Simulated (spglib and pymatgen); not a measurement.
```cif
data_H16Al4Cs4F16O8
_chemical_formula_sum 'Cs4 Al4 H16 O8 F16'
_space_group_name_H-M_alt 'C2/c'
_space_group_IT_number 15
_space_group_name_Hall '-C 2yc'
_cell_length_a 11.52216
_cell_length_b 6.82231
_cell_length_c 9.06195
_cell_angle_alpha 90.000
_cell_angle_beta 123.420
_cell_angle_gamma 90.000
loop_
_atom_site_label
_atom_site_type_symbol
_atom_site_symmetry_multiplicity
_atom_site_Wyckoff_symbol
_atom_site_fract_x
_atom_site_fract_y
_atom_site_fract_z
_atom_site_occupancy
Cs1 Cs 4 e 0.00000 0.22084 0.25000 1
Al1 Al 4 c 0.25000 0.25000 0.00000 1
H1 H 8 f 0.31678 0.09464 0.30705 1
H2 H 8 f 0.05469 0.72747 0.16579 1
O1 O 8 f 0.35613 0.15979 0.24499 1
F1 F 8 f 0.41206 0.32934 0.03052 1
F2 F 8 f 0.22908 0.49207 0.07053 1
```

Question: Compute the powder pattern for Mo Kα radiation (λ = 0.71073 Å).

Answer: Simulated powder pattern, Mo Kα, λ = 0.71073 Å (kinematic, ideal powder, no thermal factors, no anomalous dispersion; the 30 strongest lines at most, above 1 %, up to 2θ = 45°):

| 2θ (°) | d (Å) | I/Imax (%) | hkl |
|---|---|---|---|
| 7.58 | 5.373 | 22 | (-1 1 1) |
| 8.48 | 4.809 | 19 | (200) |
| 9.35 | 4.360 | 77 | (-2 0 2) |
| 10.39 | 3.925 | 100 | (111) |
| 10.78 | 3.782 | 13 | (002) |
| 11.96 | 3.411 | 36 | (020) |
| 12.30 | 3.318 | 70 | (-3 1 1) |
| 13.12 | 3.110 | 14 | (021) |
| 14.25 | 2.866 | 10 | (-4 0 2) |
| 14.68 | 2.782 | 40 | (220) |
| 15.20 | 2.687 | 30 | (-2 2 2) |
| 15.27 | 2.674 | 44 | (-3 1 3) |
| 15.51 | 2.634 | 49 | (-1 1 3) |
| 16.13 | 2.533 | 20 | (022) |
| 17.00 | 2.404 | 13 | (400) |
| 17.04 | 2.399 | 16 | (202) |
| 17.43 | 2.346 | 31 | (311) |
| 18.64 | 2.194 | 11 | (-4 2 2) |
| 19.28 | 2.123 | 23 | (-5 1 3) |
| 19.92 | 2.055 | 16 | (131) |
| 20.99 | 1.951 | 12 | (-3 3 1) |
| 21.27 | 1.925 | 16 | (-3 3 2) |
| 21.58 | 1.899 | 14 | (-6 0 2) |
| 21.66 | 1.891 | 16 | (004)+(312) |
| 22.31 | 1.837 | 12 | (-4 2 4) |
| 23.05 | 1.779 | 12 | (-1 3 3) |
| 23.51 | 1.744 | 14 | (-3 1 5) |
| 24.74 | 1.659 | 14 | (-6 2 2) |
| 24.82 | 1.654 | 15 | (024) |
| 25.48 | 1.612 | 13 | (511) |

Coordinates from mp-1191186 of the Materials Project (computed, not measured). Analysis: spglib and pymatgen, 0.01 Å.
